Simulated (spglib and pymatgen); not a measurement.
Space group P4₂/mnm (No. 136); a = b = 7.5770 Å, c = 7.0912 Å, α = β = γ = 90.00°

```csv
atom,site,symmetry,x,y,z
Zr,4f,m.2m,0.1475,0.1475,0.0000
Zr,4g,m.2m,0.1960,0.1960,0.5000
In,4d,-4..,0.0000,0.5000,0.2500
Au,8j,..m,0.3707,0.3707,0.2050
```

Problem. What layers does a cut along (001) meet, and what is the surface unit cell?

Solution. Surface mesh 7.577 Å × 7.577 Å, angle 90.0°, area 57.41 Å². The stacking repeats (up to a lateral shift) every 7.091 Å. Layers (atoms within 0.1 Å grouped), per mesh:

| layer | height (Å) | atoms | gap to next (Å) |
|---|---|---|---|
| 1 | 0.00 | Zr4 | 1.45 |
| 2 | 1.45 | Au2 | 0.32 |
| 3 | 1.77 | In2 | 0.32 |
| 4 | 2.09 | Au2 | 1.45 |
| 5 | 3.55 | Zr4 | 1.45 |
| 6 | 5.00 | Au2 | 0.32 |
| 7 | 5.32 | In2 | 0.32 |
| 8 | 5.64 | Au2 | 1.45 |

Coordinates from mp-1207424 of the Materials Project (computed, not measured). By spglib and pymatgen, symprec 0.01 Å.
